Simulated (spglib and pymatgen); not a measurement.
## Sr$_{2}$NCl in R-3m

Space group R-3m, hexagonal axes (No. 166); a = 3.893 Å, b = 3.893 Å, c = 21.116 Å, α = 90.00°, β = 90.00°, γ = 120.00°

```
atom  site  symmetry       x       y       z
----  ----  --------  ------  ------  ------
Sr      6c        3m  0.0000  0.0000  0.2304
N       3b       -3m  0.0000  0.0000  0.5000
Cl      3a       -3m  0.0000  0.0000  0.0000
```

Problem. Describe the stacking of atomic layers parallel to (012) and the surface mesh of an ideal cut.

Solution. Surface mesh 3.893 Å × 7.389 Å, angle 90.0°, area 28.77 Å². The stacking repeats (up to a lateral shift) every 3.212 Å. Layers (atoms within 0.1 Å grouped), per mesh:

```tsv
layer	height (Å)	atoms	gap to next (Å)
1	0.00	Sr	0.25
2	0.25	Sr	1.48
3	1.73	N Cl	1.48
```

Coordinates from mp-23033 of the Materials Project (computed, not measured). (spglib and pymatgen; tolerance 0.01 Å.)
